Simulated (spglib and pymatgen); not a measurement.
# PrCr₂Si₂C in P4/mmm

Space group P4/mmm (No. 123); a = b = 4.0159 Å, c = 5.4062 Å, α = β = γ = 90.00°

| atom | site | symmetry | x | y | z |
|---|---|---|---|---|---|
| Pr | 1a | 4/mmm | 0.0000 | 0.0000 | 0.0000 |
| Cr | 2e | mmm. | 0.0000 | 0.5000 | 0.5000 |
| Si | 2h | 4mm | 0.5000 | 0.5000 | 0.2355 |
| C | 1b | 4/mmm | 0.0000 | 0.0000 | 0.5000 |

**Question.** How many optical modes are there at Γ, of which symmetry, and which show in IR and Raman spectra?

**Answer.** Point group 4/mmm, 6 atoms in the primitive cell, 18 modes. Γ = A1g + Eg + 4A2u + B2u + 5Eu. Acoustic: A2u + Eu. IR active: 3A2u + 4Eu. Raman active: A1g + Eg. Silent: B2u. (Labels as in phonopy's character tables, standard setting.)

Coordinates from mp-21402 of the Materials Project (computed, not measured). Analysis: spglib and pymatgen, 0.01 Å.
